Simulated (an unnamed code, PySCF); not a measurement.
This unnamed-code input computes a SVWN5/def2-TZVPD energy:

Input for the unnamed code:
```yaml
crystal:
  periodic: [false, false, false]
  atoms:
    - {symbol: C, position_ang: [-0.74683774, -0.53630046, -0.36925849]}
    - {symbol: C, position_ang: [0.72524677, -0.23913095, -0.16123619]}
    - {symbol: F, position_ang: [1.08082480, 0.95417159, -0.65747389]}
    - {symbol: F, position_ang: [1.45009288, -1.18144474, -0.80347790]}
    - {symbol: F, position_ang: [1.07505339, -0.27012860, 1.13233755]}
    - {symbol: Cl, position_ang: [-1.78840833, 0.65674822, 0.44347427]}
    - {symbol: H, position_ang: [-0.96299791, -1.52088423, 0.03624024]}
    - {symbol: H, position_ang: [-0.95825438, -0.51463125, -1.43480674]}
basis:
  gaussian:
    orbitals: def2-TZVPD
hamiltonian:
  xc: {name: SVWN5}
output: {forces: true}
```

Question: Write an input for the same energy in PySCF and say what it gives.

Answer: 
```python
from pyscf import gto, scf, dft

mol = gto.M(
    atom='''
    C    -0.74683774   -0.53630046   -0.36925849
    C     0.72524677   -0.23913095   -0.16123619
    F     1.08082480    0.95417159   -0.65747389
    F     1.45009288   -1.18144474   -0.80347790
    F     1.07505339   -0.27012860    1.13233755
    Cl   -1.78840833    0.65674822    0.44347427
    H    -0.96299791   -1.52088423    0.03624024
    H    -0.95825438   -0.51463125   -1.43480674
    ''',
    basis='def2-tzvpd',
    charge=0,
    spin=0,
    verbose=4,
)

mf = dft.RKS(mol, xc='svwn').density_fit(auxbasis='def2-universal-jkfit')
mf.grids.level = 3
mf.conv_tol = 1e-9
mf.max_cycle = 100
mf.max_memory = 1500
mf.kernel()
if not mf.converged:
    mf = mf.newton()
    mf.kernel(mf.make_rdm1())
mf.analyze()
```
It gives -833.27559 Eh, and the unnamed code -833.27550 Eh, a difference of 0.09 mEh, from the treatment of integrals and grids.
